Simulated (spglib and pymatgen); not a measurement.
**Ce₄C₂Br₅ in Immm**

Space group Immm (No. 71); a = 3.924 Å, b = 8.220 Å, c = 18.159 Å, α = β = γ = 90.00°

```
atom  site  symmetry       x       y       z
----  ----  --------  ------  ------  ------
Ce      4j       mm2  0.0000  0.5000  0.1638
Ce      4h       m2m  0.0000  0.1993  0.5000
C       4j       mm2  0.0000  0.5000  0.0390
Br      8l       m..  0.0000  0.2777  0.3355
Br      2a       mmm  0.0000  0.0000  0.0000
```

Describe the stacking of atomic layers parallel to (110) and the surface mesh of an ideal cut.

Surface mesh 9.108 Å × 10.157 Å, angle 116.6°, area 82.70 Å². The stacking repeats (up to a lateral shift) every 3.541 Å. Layers (atoms within 0.1 Å grouped), per mesh:

| layer | height (Å) | atoms | gap to next (Å) |
|---|---|---|---|
| 1 | 0.00 | C2 Ce2 | 0.79 |
| 2 | 0.79 | Br2 | 0.28 |
| 3 | 1.06 | Ce | 0.71 |
| 4 | 1.77 | Br | 0.71 |
| 5 | 2.48 | Ce | 0.28 |
| 6 | 2.75 | Br2 | 0.79 |

Structure: Materials Project mp-574262, relaxed with DFT. By spglib and pymatgen, symprec 0.01 Å.
